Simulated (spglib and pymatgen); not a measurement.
# AlSiMo: one structure

The cell below is in an arbitrary setting: basis, origin, orientation and order of atoms are not standard.

```xyz
9
Lattice="-3.8636 -0.8829 -2.5804 4.3729 5.4623 -4.0828 -3.9433 -7.0682 -0.3446" Properties=species:S:1:pos:R:3 pbc="T T T"
Al    -0.6645    -2.1002    -3.2008
Al    -4.7699    -4.2403    -2.8176
Al    -2.5657    -0.4790    -5.2336
Mo     0.7769     2.0372    -4.6034
Mo    -1.4715     0.3496    -2.9022
Mo    -3.3621    -2.1381    -3.4019
Si    -2.0232    -4.2006    -2.6100
Si     0.1054    -0.4266    -4.9934
Si     2.1543     4.1530    -5.1510
```

Question: Find the space group, the conventional cell and the occupied Wyckoff positions.

Answer: Trigonal, point group 32, Pearson symbol hP9; the primitive cell holds 9 atoms. Sites, in one of the equivalent choices of origin:

Space group P3₂12 (No. 153); a = 4.729 Å, b = 4.729 Å, c = 6.577 Å, α = 90.00°, β = 90.00°, γ = 120.00°

| atom | site | symmetry | x | y | z |
|---|---|---|---|---|---|
| Al | 3b | ..2 | 0.1670 | 0.8330 | 0.1667 |
| Si | 3b | ..2 | 0.0110 | 0.5055 | 0.5000 |
| Mo | 3b | ..2 | 0.3450 | 0.1725 | 0.5000 |

Coordinates from mp-1228015 of the Materials Project (computed, not measured). By spglib and pymatgen, symprec 0.01 Å.
